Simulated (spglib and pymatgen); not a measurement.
Space group P-1 (No. 2); a = 6.253 Å, b = 6.283 Å, c = 7.978 Å, α = 96.61°, β = 101.52°, γ = 105.90°

```tsv
atom	site	symmetry	x	y	z
Ba	1a	-1	0.0000	0.0000	0.0000
Cr	2i	1	0.3746	0.6887	0.2289
P	2i	1	0.1828	0.4623	0.8057
P	2i	1	0.4858	0.2429	0.3347
O	2i	1	0.0661	0.6812	0.2671
O	2i	1	0.3191	0.3608	0.2433
O	2i	1	0.3261	0.2996	0.8321
O	2i	1	0.4312	0.0164	0.2136
O	2i	1	0.4764	0.2268	0.5199
O	2i	1	0.7444	0.3937	0.3403
O	2i	1	0.7798	0.3641	0.0302
```

Task: Which lines does a powder of this crystal give with neutron radiation (λ = 1.5401 Å)?

Result: Simulated powder pattern, neutron, λ = 1.5401 Å (kinematic, ideal powder, no thermal factors, coherent scattering alone; the 30 strongest lines at most, above 1 %, up to 2θ = 90°):

```
2θ (°)  d (Å)  I/Imax (%)                hkl
------  -----  ----------  -----------------
14.89   5.943          85              (010)
15.17   5.835          78              (100)
20.64   4.299          59           (-1 1 1)
21.20   4.186          30              (101)
21.73   4.086          38           (1 -1 1)
23.11   3.845          70              (002)
28.98   3.078          56           (1 1 -2)
29.24   3.051          33           (1 -2 0)
29.83   2.992          40              (012)
29.98   2.977          42           (-2 0 1)
37.19   2.415          77  (1 1 -3)+(-2 2 1)
38.25   2.351          83              (210)
38.47   2.337         100           (2 -2 1)
38.69   2.325          39           (-1 2 2)
41.73   2.162          39              (103)
45.18   2.004          49           (-3 0 1)
45.75   1.981          42              (030)
46.10   1.967          41           (-3 1 2)
47.60   1.908          31           (-1 2 3)
55.10   1.665          29           (3 -3 0)
62.24   1.490          33           (1 -3 4)
62.55   1.483          35           (3 2 -2)
63.35   1.466          35           (-2 1 5)
64.49   1.443          50           (4 -1 1)
65.31   1.427          32           (3 2 -3)
67.63   1.384          30           (-3 4 1)
71.25   1.322          30           (-3 4 2)
72.70   1.299          31              (133)
78.26   1.220          45           (5 -2 0)
80.99   1.186          34              (240)
```

The structure is the DFT-relaxed one (GGA, GGA+U or r2SCAN) of Materials Project entry mp-1192170. Analysis: spglib and pymatgen, 0.01 Å.
